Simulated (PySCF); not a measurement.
Gas-phase reaction: 3 (CH3)3N + 2 C6H6 ⇌ 3 CH3NH2 + 6 C3H4 (propyne)

Computed with PySCF (xtb for GFN2) and rigid-rotor harmonic-oscillator thermochemistry at 1 bar. † marks an energy on the PBE0/def2-TZVP geometry and frequencies; other levels use their own. MP2 freezes the core. 6-31G* has spherical d functions here. All species are closed-shell singlets. MP2 isn't extrapolated to the basis-set limit.

```csv
level,"ΔH°(298 K), kJ"
GFN2-xTB,[?]
HF/6-31G*,[?]
M06-2X/def2-TZVP†,989
MP2/def2-SVP†,1070
MP2/def2-TZVPP†,[?]
PBE/def2-TZVP†,1023
PBE0/def2-SVP†,[?]
PBE0/def2-TZVP,1079
r2SCAN/def2-TZVP†,1068
LDA/def2-TZVP†,1292
ωB97M-V/def2-TZVP†,1007
```

Q: What belongs in the gaps?

A: 
- GFN2-xTB, ΔH°(298 K), kJ: 1192
- HF/6-31G*, ΔH°(298 K), kJ: 986
- MP2/def2-TZVPP†, ΔH°(298 K), kJ: 1005
- PBE0/def2-SVP†, ΔH°(298 K), kJ: 1202
